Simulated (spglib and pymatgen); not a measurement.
```cif
data_Ge12Lu4Ni4
_chemical_formula_sum 'Lu4 Ni4 Ge12'
_space_group_name_H-M_alt 'Cmmm'
_space_group_IT_number 65
_space_group_name_Hall '-C 2 2'
_cell_length_a 4.08322
_cell_length_b 21.53268
_cell_length_c 4.04606
_cell_angle_alpha 90.000
_cell_angle_beta 90.000
_cell_angle_gamma 90.000
loop_
_space_group_symop_operation_xyz
  'x, y, z'
  '-x, -y, -z'
  '-x, -y, z'
  'x, y, -z'
  'x, -y, -z'
  '-x, y, z'
  '-x, y, -z'
  'x, -y, z'
  'x+1/2, y+1/2, z'
  '-x+1/2, -y+1/2, -z'
  '-x+1/2, -y+1/2, z'
  'x+1/2, y+1/2, -z'
  'x+1/2, -y+1/2, -z'
  '-x+1/2, y+1/2, z'
  '-x+1/2, y+1/2, -z'
  'x+1/2, -y+1/2, z'
loop_
_atom_site_label
_atom_site_type_symbol
_atom_site_symmetry_multiplicity
_atom_site_Wyckoff_symbol
_atom_site_fract_x
_atom_site_fract_y
_atom_site_fract_z
_atom_site_occupancy
Lu1 Lu 4 j 0.50000 0.33102 0.50000 1
Ni1 Ni 4 i 0.00000 0.38840 0.00000 1
Ge1 Ge 4 i 0.00000 0.28289 0.00000 1
Ge2 Ge 4 j 0.50000 0.05742 0.50000 1
Ge3 Ge 4 i 0.00000 0.05770 0.00000 1
```

Task: Compute the powder pattern for Cu Kα radiation (λ = 1.54184 Å).

Result: Simulated powder pattern, Cu Kα, λ = 1.54184 Å (kinematic, ideal powder, no thermal factors, no anomalous dispersion; the 30 strongest lines at most, above 1 %, up to 2θ = 90°):

```json
[
 {"2θ (°)": "8.21", "d (Å)": "10.766", "I/Imax (%)": "6.9", "hkl": "(020)"},
 {"2θ (°)": "16.47", "d (Å)": "5.383", "I/Imax (%)": "6.6", "hkl": "(040)"},
 {"2θ (°)": "25.09", "d (Å)": "3.549", "I/Imax (%)": "9.5", "hkl": "(130)"},
 {"2θ (°)": "30.16", "d (Å)": "2.963", "I/Imax (%)": "5.7", "hkl": "(150)"},
 {"2θ (°)": "33.29", "d (Å)": "2.692", "I/Imax (%)": "10", "hkl": "(080)"},
 {"2θ (°)": "33.37", "d (Å)": "2.685", "I/Imax (%)": "26", "hkl": "(061)"},
 {"2θ (°)": "33.59", "d (Å)": "2.668", "I/Imax (%)": "100", "hkl": "(131)"},
 {"2θ (°)": "36.57", "d (Å)": "2.457", "I/Imax (%)": "6.8", "hkl": "(170)"},
 {"2θ (°)": "37.63", "d (Å)": "2.391", "I/Imax (%)": "14", "hkl": "(151)"},
 {"2θ (°)": "40.24", "d (Å)": "2.241", "I/Imax (%)": "6.6", "hkl": "(081)"},
 {"2θ (°)": "43.07", "d (Å)": "2.100", "I/Imax (%)": "8.6", "hkl": "(171)"},
 {"2θ (°)": "43.86", "d (Å)": "2.064", "I/Imax (%)": "22", "hkl": "(190)"},
 {"2θ (°)": "44.37", "d (Å)": "2.042", "I/Imax (%)": "24", "hkl": "(200)"},
 {"2θ (°)": "44.80", "d (Å)": "2.023", "I/Imax (%)": "24", "hkl": "(002)"},
 {"2θ (°)": "47.85", "d (Å)": "1.901", "I/Imax (%)": "4.0", "hkl": "(0 10 1)"},
 {"2θ (°)": "51.79", "d (Å)": "1.765", "I/Imax (%)": "3.7", "hkl": "(1 11 0)"},
 {"2θ (°)": "56.07", "d (Å)": "1.640", "I/Imax (%)": "7.9", "hkl": "(0 12 1)"},
 {"2θ (°)": "56.58", "d (Å)": "1.627", "I/Imax (%)": "4.7", "hkl": "(280)"},
 {"2θ (°)": "56.64", "d (Å)": "1.625", "I/Imax (%)": "12", "hkl": "(261)"},
 {"2θ (°)": "56.91", "d (Å)": "1.618", "I/Imax (%)": "5.8", "hkl": "(1 11 1)"},
 {"2θ (°)": "56.94", "d (Å)": "1.617", "I/Imax (%)": "4.6", "hkl": "(082)"},
 {"2θ (°)": "61.44", "d (Å)": "1.509", "I/Imax (%)": "3.8", "hkl": "(281)"},
 {"2θ (°)": "64.49", "d (Å)": "1.445", "I/Imax (%)": "14", "hkl": "(192)"},
 {"2θ (°)": "64.89", "d (Å)": "1.437", "I/Imax (%)": "15", "hkl": "(202)"},
 {"2θ (°)": "73.78", "d (Å)": "1.284", "I/Imax (%)": "9.0", "hkl": "(1 15 1)"},
 {"2θ (°)": "74.15", "d (Å)": "1.279", "I/Imax (%)": "6.9", "hkl": "(2 12 1)"},
 {"2θ (°)": "74.77", "d (Å)": "1.270", "I/Imax (%)": "9.8", "hkl": "(331)"},
 {"2θ (°)": "74.91", "d (Å)": "1.268", "I/Imax (%)": "4.1", "hkl": "(282)"},
 {"2θ (°)": "75.39", "d (Å)": "1.261", "I/Imax (%)": "9.6", "hkl": "(133)"},
 {"2θ (°)": "80.25", "d (Å)": "1.196", "I/Imax (%)": "3.8", "hkl": "(0 18 0)"}
]
```

The structure is the DFT-relaxed one (GGA, GGA+U or r2SCAN) of Materials Project entry mp-1079715. Analysis: spglib and pymatgen, 0.01 Å.
